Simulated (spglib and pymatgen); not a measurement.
Tb$_{4}$(Al$_{8}$Pt$_{3}$)$_{3}$: a form to analyse

An unreduced description of a crystal follows.

```
Tb4(Al8Pt3)3
1.0
   -4.99875   -11.19192    10.71662
   -6.25612     2.11582   -11.15290
    6.02527    -2.49737     3.67727
Al Pt Tb
24 9 4
Cartesian
 -4.63620  -6.50613   3.40586
  3.40124  -4.62910   4.27136
  0.81663  -5.07865   3.12776
 -9.89722  -7.64479  -1.39758
 -7.80908  -8.35284   2.31847
 -0.91589  -1.44592  -5.25440
 -6.66799  -5.81230  -0.39648
  0.25320  -6.41591   6.67175
 -4.34552 -11.17038   7.32704
  1.26676  -4.03419   0.56026
 -3.16505  -8.64168   4.68316
 -5.73026  -9.08465   6.03950
 -1.07589  -9.31765   8.39898
 -2.16995 -11.89617  11.03262
 -1.12236  -6.14601   1.50063
 -4.72325  -4.73845  -2.19837
 -3.34027  -0.35611  -5.23268
 -2.06060  -0.79447  -2.94989
 -0.76909  -3.21869  -3.16316
 -6.39428 -10.47418   3.68206
 -3.30501  -3.55773  -4.31404
 -8.71675  -5.11610  -4.04147
 -1.26916  -4.37324  -0.59061
 -5.25319  -7.93364   0.96710
  1.38844  -9.28002   9.59691
 -4.17042 -10.96960   4.80192
 -0.90370  -3.60519   1.86093
 -2.86658  -7.81425   2.16092
 -0.04116 -12.35416  12.32516
 -0.73972  -8.54551   5.79058
 -2.95934  -2.91126  -1.80173
 -2.16932 -11.61965   8.51884
 -5.10418  -2.18330  -5.62932
 -3.92141  -5.02099   0.79740
 -1.85442  -5.72166   4.47928
  0.04702  -1.48872  -0.75742
 -4.14211  -0.07357  -8.22845
```

**Question.** Determine the space group and list the independent atoms.

**Answer.** Triclinic, point group -1, Pearson symbol aP37; the primitive cell holds 37 atoms. Sites, in one of the equivalent choices of origin:

Space group P-1 (No. 2); a = 7.4875 Å, b = 7.4889 Å, c = 13.1072 Å, α = 79.07°, β = 84.56°, γ = 60.13°

```csv
atom,site,symmetry,x,y,z
Tb,2i,1,0.1681,0.4378,0.1919
Tb,2i,1,0.4986,0.7677,0.1920
Al,2i,1,0.8337,0.4816,0.0547
Al,2i,1,0.8325,0.0207,0.4390
Al,2i,1,0.1666,0.3532,0.4411
Al,2i,1,0.1654,0.6179,0.6696
Al,2i,1,0.5069,0.0558,0.3302
Al,2i,1,0.1596,0.7303,0.3317
Al,2i,1,0.5003,0.1482,0.0547
Al,2i,1,0.1669,0.8182,0.0453
Al,2i,1,0.4995,0.3140,0.5588
Al,2i,1,0.1640,0.1013,0.8165
Al,2i,1,0.6315,0.3070,0.1848
Al,2i,1,0.0409,0.1031,0.1839
Pt,2i,1,0.4924,0.3871,0.3616
Pt,2i,1,0.1715,0.1716,0.0001
Pt,2i,1,0.1667,0.2951,0.6383
Pt,2i,1,0.1744,0.0458,0.3628
Pt,1e,-1,0.5000,0.5000,0.0000
```

Coordinates from mp-1208449 of the Materials Project (computed, not measured). (spglib and pymatgen; tolerance 0.01 Å.)
